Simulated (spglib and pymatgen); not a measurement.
## Zr₂Al: a form to analyse

```
CELL_PARAMETERS angstrom
      4.89978     0.00000     0.00000
     -2.44989     4.24333     0.00000
      0.00000     0.00000     5.93566
ATOMIC_POSITIONS crystal
  Zr 0.00000 0.00000 0.00000
  Zr 0.00000 0.00000 0.50000
  Zr 0.33333 0.66667 0.75000
  Zr 0.66667 0.33333 0.25000
  Al 0.33333 0.66667 0.25000
  Al 0.66667 0.33333 0.75000
```

**Question.** Write the same structure as an XYZ file.

**Answer.** 
```xyz
6
Lattice="4.8998 0.0000 0.0000 -2.4499 4.2433 0.0000 0.0000 0.0000 5.9357" Properties=species:S:1:pos:R:3 pbc="T T T"
Zr     0.0000     0.0000     0.0000
Zr     0.0000     0.0000     2.9678
Zr     0.0000     2.8289     4.4517
Zr     2.4499     1.4144     1.4839
Al     0.0000     2.8289     1.4839
Al     2.4499     1.4144     4.4517
```

Coordinates from mp-2557 of the Materials Project (computed, not measured). Worked out with spglib and pymatgen to 0.01 Å.
